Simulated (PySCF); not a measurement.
Gas-phase reaction: 2 SiCl₃F → SiCl₂ + SiCl₂F₂ + Cl₂

Computed with PySCF and rigid-rotor harmonic-oscillator thermochemistry at 1 bar. † marks an energy on the PBE0/def2-TZVP geometry and frequencies. MP2 freezes the core. All species are closed-shell singlets. MP2 isn't extrapolated to the basis-set limit.

PBE/def2-TZVP† gives ΔH°(298 K) = 454 kJ.

Q: What do MP2/def2-TZVPP†, ωB97M-V/def2-TZVP†, LDA/def2-TZVP† give?

A: MP2/def2-TZVPP†: 527 kJ; ωB97M-V/def2-TZVP†: 488 kJ; LDA/def2-TZVP†: 496 kJ. For scale, ΔH°(298 K) is 454 kJ at this level, 488 kJ at ωB97M-V/def2-TZVP†, and runs from 340 to 530 kJ over the 20 levels computed.
